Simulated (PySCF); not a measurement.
Gas-phase reaction: SiCl₂ + 2 Cl → SiCl₄

Computed with PySCF (xtb for GFN2) and rigid-rotor harmonic-oscillator thermochemistry at 1 bar. 'Table' is the NASA 1993 thermochemical table (part measured, part estimated). † marks an energy on the PBE0/def2-TZVP geometry and frequencies; other levels use their own. 6-31G* has spherical d functions here. Open shells (unrestricted): Cl (multiplicity 2); the rest are closed-shell singlets. GFN2 has no spin-polarisation term. Spin-orbit splitting is ignored; it lowers the true energy and changes the entropy of Cl. B3LYP is the form with VWN-RPA correlation. The table's entry may be an old estimate for SiCl₂, SiCl₄ (not checked at source).

```csv
level,"ΔH°(298 K), kJ"
table,-736.7
B3LYP/def2-TZVP†,(withheld)
BLYP/def2-TZVP†,(withheld)
GFN2-xTB,(withheld)
HF/6-31G*,-535.7
PBE/def2-TZVP†,-727.7
PBE0/def2-SVP†,(withheld)
PBE0/def2-TZVP,-735.6
r2SCAN/def2-TZVP†,-756.8
ωB97X-V/def2-TZVP†,-750.7
```

What belongs in the gaps?


- B3LYP/def2-TZVP†, ΔH°(298 K), kJ: -681.5
- BLYP/def2-TZVP†, ΔH°(298 K), kJ: -657.0
- GFN2-xTB, ΔH°(298 K), kJ: -647.7
- PBE0/def2-SVP†, ΔH°(298 K), kJ: -722.2
